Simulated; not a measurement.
The structure below was handed to an optimiser as a first guess. Al(Me)3(NH3), ligands placed rigidly round Al1: seesaw.

```xyz
17

Al    -0.2647    -0.4786     0.0017
C     -0.2647    -0.4786     2.0103
H      0.5875     0.0171     2.4867
H     -0.2770    -1.4962     2.4135
H     -1.1554     0.0079     2.4196
C     -0.2647    -0.4786    -2.0065
H      0.7406    -0.3706    -2.4281
H     -0.8734     0.3008    -2.4787
H     -0.6466    -1.4260    -2.4004
C      1.7431    -0.4786     0.0017
H      2.1433    -0.4987    -1.0174
H      2.1534    -1.3660     0.4946
H      2.2192     0.3783     0.4888
N     -1.3285     1.3640     0.0017
H     -1.2379     1.8293    -0.8958
H     -0.9606     1.9749     0.7239
H     -2.3134     1.1994     0.1845
```
Charge 0, spin multiplicity 1.

The numbers are results of B3LYP (VWN5)/def2-TZVP, restricted, not measurements.

After 22 energy evaluations the energy has fallen by 47.0 kcal/mol and the intended bonds are there, in a shape that is four-coordinate with largest angles of 117° and 117°. The end point (C3v): minimum.

Final distances Al1–C2 1.989 Å, Al1–C6 1.989 Å, Al1–C10 1.989 Å, Al1–N14 2.103 Å; angles at Al1 100, 100, 100, 117, 117, 117°.

Bonds are judged by distance (1.2 times the sum of covalent radii, 1.32 for bridging hydrogen, 1.5 where pieces are held stiffly; atoms across a flat four-ring of two O, N, S or halogen bridges, and doubly bridged s-block atoms, are not joined).
